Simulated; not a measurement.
C4H11Ge, charge +1, singlet, at a GFN2-xTB geometry (a state made from the parent by changing its charge); PBE0/STO-3G.

Here is a job for the program.
Input for the program:
```yaml
crystal:
  periodic: [false, false, false]
  atoms:
    - {symbol: C, position_ang: [-1.02702939, 1.11694909, -1.27117186]}
    - {symbol: C, position_ang: [-0.85888440, -0.09061558, -0.36669779]}
    - {symbol: C, position_ang: [-0.82800152, -1.39229470, -1.14064660]}
    - {symbol: C, position_ang: [-1.81361696, -0.08740690, 0.80745059]}
    - {symbol: Ge, position_ang: [1.10105706, 0.10855219, 0.48245816]}
    - {symbol: H, position_ang: [-2.00154188, 1.05328208, -1.75530298]}
    - {symbol: H, position_ang: [-0.99496567, 2.05101403, -0.70911768]}
    - {symbol: H, position_ang: [-0.26920108, 1.14102867, -2.05610305]}
    - {symbol: H, position_ang: [-0.71366321, -2.25287965, -0.48084348]}
    - {symbol: H, position_ang: [-1.76878895, -1.50543402, -1.67844491]}
    - {symbol: H, position_ang: [-0.02588732, -1.39774054, -1.88321167]}
    - {symbol: H, position_ang: [-1.66822110, -0.95779297, 1.44870377]}
    - {symbol: H, position_ang: [-1.71169510, 0.82161195, 1.40515435]}
    - {symbol: H, position_ang: [-2.83621088, -0.11747452, 0.43276903]}
    - {symbol: H, position_ang: [1.47959219, 0.68545858, 1.88359340]}
    - {symbol: H, position_ang: [2.44195085, -0.27453491, -0.21946383]}
basis:
  gaussian:
    orbitals: STO-3G
    nuclear_model: gaussian
hamiltonian:
  xc: pbe0
total_charge: 1
```

The log (banner, timings and long lists left out):

```
Functional definition: PBE0
616 factors; integrals over basis functions are off by at most 3.8e-5 eV
mean field evaluation 1: about -60121.0485 eV, gradient 3.4e1 eV
mean field evaluation 2: about -60119.1330 eV, gradient 4.0e1 eV
mean field evaluation 4: about -60125.3283 eV, gradient 2.1e0 eV
mean field evaluation 8: about -60125.2935 eV, gradient 1.2e-1 eV
mean field -60125.29351443 eV, -2209.5637822677 hartree, gradient 8.6e-5 eV, S^2 0.000000; 0 other end points of the search recorded, 0 dependent functions left out
reference -60125.29353590 eV, -2209.5637830565 hartree; 33, 33 occupied and 16, 16 virtual orbitals, 616 factors
Total energy: -60125.29353590 eV, -2209.5637830565 hartree
```
